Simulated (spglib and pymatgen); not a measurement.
Space group P6₃/mmc (No. 194); a = 6.9327 Å, b = 6.9327 Å, c = 5.7899 Å, α = 90.00°, β = 90.00°, γ = 120.00°

```
atom  site  symmetry       x       y       z
----  ----  --------  ------  ------  ------
Na      2d      -6m2  0.6667  0.3333  0.2500
Bi      6h       mm2  0.1651  0.3303  0.2500
```

In a 2×2×2 supercell of the conventional cell, repeated periodically, the Na atom at (0.6667, 0.3333, 0.2500) of the first cell is replaced by Sc; no atom relaxes.

Give the symmetry of the changed crystal and its independent sites.

Hexagonal, point group -6m2 (order 12, from 24), Pearson symbol hP64. (No energy is implied.) Sites in one of the equivalent settings:

Space group P-6m2 (No. 187); a = b = 13.8653 Å, c = 11.5799 Å, α = β = 90.00°, γ = 120.00°

```
atom  site  symmetry       x       y       z
----  ----  --------  ------  ------  ------
Sc      1a      -6m2  0.0000  0.0000  0.0000
Na      1b      -6m2  0.0000  0.0000  0.5000
Na      3j       mm2  0.0000  0.5000  0.0000
Na      3k       mm2  0.5000  0.5000  0.5000
Na      6n       .m.  0.3333  0.1667  0.2500
Na      2h       3m.  0.3333  0.6667  0.2500
Bi      3j       mm2  0.5015  0.2508  0.0000
Bi      3k       mm2  0.5015  0.2508  0.5000
Bi      6l       m..  0.0015  0.2508  0.0000
Bi      6m       m..  0.0015  0.2508  0.5000
Bi      3j       mm2  0.2492  0.4985  0.0000
Bi      3k       mm2  0.2492  0.4985  0.5000
Bi      6n       .m.  0.0841  0.1682  0.2500
Bi     12o         1  0.0841  0.4159  0.2500
Bi      6n       .m.  0.5841  0.1682  0.2500
```

Coordinates from mp-972941 of the Materials Project (computed, not measured). (spglib and pymatgen; tolerance 0.01 Å.)
